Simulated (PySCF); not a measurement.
Gas-phase reaction: BF2OH + 2 BH + O2 → B(OH)3 + 2 BF

Method: PySCF energies plus ideal-gas RRHO corrections (1 bar). † marks an energy on the PBE0/def2-TZVP geometry and frequencies; other levels use their own. CCSD(T) freezes the core. 6-31G* has spherical d functions here. Open shells (unrestricted): O2 (multiplicity 3); the rest are closed-shell singlets. B3LYP is the form with VWN-RPA correlation. BF2OH: computed as isolated molecules; such fragments, hydroxides, amides, oligomers or adducts are transient or little studied in the gas. CCSD(T) isn't extrapolated to the basis-set limit; its ΔH°(298 K) is -963.3 kJ in def2-SVP and -986.2 kJ in def2-TZVPP. The harmonic model lacks anharmonicity and excited electronic states, which grow with temperature; levels with a mode under 35 cm⁻¹ are left out. Internal rotation in BF2OH, B(OH)3 is treated as a harmonic vibration of one conformer, which makes the entropy rough.

| level | ΔE electronic, kJ | ΔH°(298 K), kJ | ΔS°(298 K), J/K | ΔG°(600 K), kJ |
|---|---|---|---|---|
| B3LYP/6-31G* | -965 | -930 | -150 | -839 |
| B3LYP/def2-TZVP† | -1009 | -972 | -150 | -882 |
| BLYP/def2-TZVP† | -989 | -953 | -150 | -862 |
| CCSD(T)/def2-SVP† | -999 | -963 | -150 | -872 |
| HF/6-31G* | -898 | -861 | -150 | -770 |
| HF/def2-TZVP† | -930 | -894 | -150 | -803 |
| M06-2X/def2-TZVP† | -1048 | -1012 | -150 | -921 |
| PBE/def2-TZVP† | -1014 | -978 | -150 | -887 |
| r2SCAN/def2-TZVP† | -1027 | -991 | -150 | -900 |
| LDA/def2-TZVP† | -1118 | -1082 | -150 | -991 |
| ωB97X-V/def2-TZVP† | -1012 | -976 | -150 | -885 |
ΔH° is lowest at LDA/def2-TZVP† and highest at HF/6-31G*. No reference value is set beside these.
